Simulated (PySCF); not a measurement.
ClHOS2W, SMILES [O]=[W](=[S])([SH])[Cl], multiplicity 1. The structure is a stationary point at B3LYP-D3(BJ)/def2-SVP. The multiplicity is an assumed one; no other spin state was optimised. The structure was generated by enumeration; whether it is a known compound was not checked. The def2 effective core potentials stand for the cores of W; spin–orbit coupling is left out. The values are those of a single conformer.

Method: B3LYP-D3(BJ)/def2-SVP run with PySCF.

Harmonic wavenumbers (cm⁻¹): 114, 136, 144, 193, 256, 307, 391, 404, 546, 629, 1018, 2653. Rotational constants (GHz): 1.690, 1.445, 1.091; symmetry number 1.

Task: Work out the zero-point energy and the ideal-gas rigid-rotor harmonic-oscillator thermochemistry at 298.15 K and 1 atm.

Result: ZPE = ½ Σ hcν = ½ × 6790 cm⁻¹ = 40.61 kJ/mol. H − E(el) = 62.31 kJ/mol. Entropy in J/(mol K): translation 179.90, rotation 122.09, vibration 71.43, total 373.42. G − E(el) = -49.02 kJ/mol. Cp = 102.11 J/(mol K). Modes under 150 cm⁻¹ make the vibrational entropy uncertain.
